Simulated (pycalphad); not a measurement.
**Effect of Ti content in Mn-Ti**

CALPHAD calculation (pycalphad, COST 507 light-alloy database (1999)), 1 atm. These are 1990s assessments: newer ones move some temperatures and phases. Phase fractions are per mole of atoms. Kinetics are ignored, which matters at the lower temperatures.

| alloy | liquidus (°C) | first solid | solidus (°C) | phases at 477 °C |
|---|---|---|---|---|
| Mn-4.5Ti (at.%) | 1229 | bcc | 1224 | α-Mn 1.00 |
| Mn-6.75Ti (at.%) | 1221 | bcc | 1214 | α-Mn 1.00 |
| Mn-9Ti (at.%) | 1213 | bcc | 1205 | α-Mn 1.00 |
